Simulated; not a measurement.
DFT, PBE, plane waves, the program's default PAW files: RuRh, long cell, atoms displaced (from the phase in space group 187, mp-1219503) (Ru6Rh6), 12 atoms. Basis and mesh were picked for this test and aren't claimed converged.

| Quantity | Result |
|---|---|
| cell | 2.71, 2.71, 25.79 Å; 90, 90, 120° |
| distance to the nearest atom | 2.60 to 2.63 Å |
| task | single point |
| k mesh | 8×8×1 |
| hamiltonian.xc | pbe |
| kind of files | paw |
| scf.occupations.method | gaussian |
| scf.occupations.width | 0.05 eV |
| scf.initial_density.chi_scale | 0.1 |
| output.forces | true |
| binding of workers (--pin) | off |
| k-point pools (--kpoint-pools) | 1 |
| memory maximum (--max-ram) | 8GiB |
| accuracy | medium (default) |
| basis.precision | auto (default) |
| basis.xc_grid | 2 (default) |
| scf.eigensolver.kind | auto (default) |
| scf.convergence.dr2_threshold | 1.6396e-07 (default) |
| scf.lower_state_search | light (default) |
| k-points after symmetry | 34 |
| bands at the start | 119 |
| electrons | 198 |
| plane waves at Γ | 3225 |
| cutoff (eV) | 420 |
| FFT grid | 20×20×180 |
| symmetry operations | 1 |

Settings of this run: scf.mixing.algorithm = auto, scf.mixing.preconditioner = local_kerker, scf.algorithm = auto; 4 threads.

```
iteration  dr2 (eV)     Hψ
---------  --------  -----
1            2.85e1  11918
2            1.77e2   7926
3            4.17e3   7537
4            2.90e2   5185
5            1.52e3   4955
6            8.70e0   5138
7           8.79e-1   4670
8            1.36e1   5615
9           5.51e-1   4842
10           1.07e0   4537
11           7.04e0   5248
12          1.68e-1   4644
13          9.25e-2   4313
14          4.66e-2   3694
15          3.40e-3   3687
16          7.63e-4   3655
17          8.61e-4   3836
18          1.59e-3   3791
19          5.37e-4   3655
20          4.17e-4   3668
21          2.24e-5   3655
22          1.13e-5   3979
23          3.28e-6   3656
24          1.08e-6   3656
25          3.97e-7   3655
26          1.56e-6   3714
27          1.37e-7  14365
```

It converged after 27 SCF iterations (all cycles of the run, searches included).

Which change of one setting makes this cycle converge in far fewer steps?

Several could match; the one computed here: scf.mixing.preconditioner = auto (default) (10 SCF iterations (all cycles of the run, searches included)) or scf.mixing.preconditioner = ldos (11 SCF iterations (all cycles of the run, searches included)), all else kept. The other changes of this size gave: scf.mixing.preconditioner = kerker (15); scf.mixing.preconditioner = kerker_dos (16); scf.mixing.preconditioner = none (39). The first change moves the result by: energy under 0.001 meV/atom, forces (largest component) 0.024 meV/Å. Counts are of single runs.

Keys are those of the program.
